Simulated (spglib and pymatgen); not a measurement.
Sr4MnRuO8: a form to analyse

Data:

```
CELL_PARAMETERS angstrom
      2.82837    -6.24434     0.00000
      2.82837     6.24434     0.00000
      0.00000     0.00000     5.65633
ATOMIC_POSITIONS crystal
  Sr 0.64236 0.35764 0.00000
  Sr 0.35764 0.64236 0.00000
  Sr 0.14448 0.85552 0.50000
  Sr 0.85552 0.14448 0.50000
  Mn 0.50000 0.50000 0.50000
  Ru 0.00000 0.00000 0.00000
  O  0.75480 0.75480 0.75479
  O  0.24520 0.24520 0.24521
  O  0.24520 0.24520 0.75479
  O  0.75480 0.75480 0.24521
  O  0.83829 0.16171 0.00000
  O  0.16171 0.83829 0.00000
  O  0.34259 0.65741 0.50000
  O  0.65741 0.34259 0.50000
```

**Question.** Find the space group, the conventional cell and the occupied Wyckoff positions.

**Answer.** Orthorhombic, point group mmm, Pearson symbol oS28; the primitive cell holds 14 atoms. Sites, in one of the equivalent choices of origin:

Space group Cmmm (No. 65); a = 5.6567 Å, b = 12.4887 Å, c = 5.6563 Å, α = β = γ = 90.00°

```tsv
atom	site	symmetry	x	y	z
Sr	4i	m2m	0.0000	0.3576	0.0000
Sr	4j	m2m	0.5000	0.3555	0.5000
Mn	2c	mmm	0.0000	0.5000	0.5000
Ru	2a	mmm	0.0000	0.0000	0.0000
O	8o	.m.	0.2452	0.0000	0.2452
O	4i	m2m	0.0000	0.1617	0.0000
O	4j	m2m	0.5000	0.1574	0.5000
```

Structure: Materials Project mp-1218516, relaxed with DFT. (spglib and pymatgen; tolerance 0.01 Å.)
